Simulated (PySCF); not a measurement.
Gas-phase reaction: 2 Cl + C₂H₄ → C₂H₃Cl + HCl

Energies from PySCF (xtb for GFN2), thermal terms from the rigid-rotor harmonic-oscillator model, ideal gas at 1 bar. † marks an energy on the PBE0/def2-TZVP geometry and frequencies; other levels use their own. CCSD(T) freezes the core. 6-31G* has spherical d functions here. Open shells (unrestricted): Cl (multiplicity 2, electronic degeneracy 6); the rest are closed-shell singlets. GFN2 has no spin-polarisation term. Spin-orbit splitting is ignored; it lowers the true energy and changes the entropy of Cl. CCSD(T) isn't extrapolated to the basis-set limit; its ΔH°(298 K) is -313.5 kJ in def2-SVP and -351.0 kJ in def2-TZVPP. The harmonic model lacks anharmonicity and excited electronic states, which grow with temperature; levels with a mode under 35 cm⁻¹ are left out.

```csv
level,"ΔE electronic, kJ","ΔH°(298 K), kJ","ΔS°(298 K), J/K","ΔG°(1000 K), kJ"
CCSD(T)/def2-SVP†,-307,-314,-105,-208
GFN2-xTB,-363,-373,-104,-269
HF/6-31G*,-172,-178,-106,-72
HF/def2-TZVP†,-195,-201,-105,-95
M06-2X/def2-TZVP†,-363,-369,-105,-263
PBE/def2-TZVP†,-384,-390,-105,-285
PBE0/def2-QZVP†,-368,-374,-105,-269
r2SCAN/def2-TZVP†,-369,-375,-105,-269
ωB97M-V/def2-TZVP†,-367,-373,-105,-268
```
ΔH° is lowest at PBE/def2-TZVP† and highest at HF/6-31G*. No reference value is set beside these.
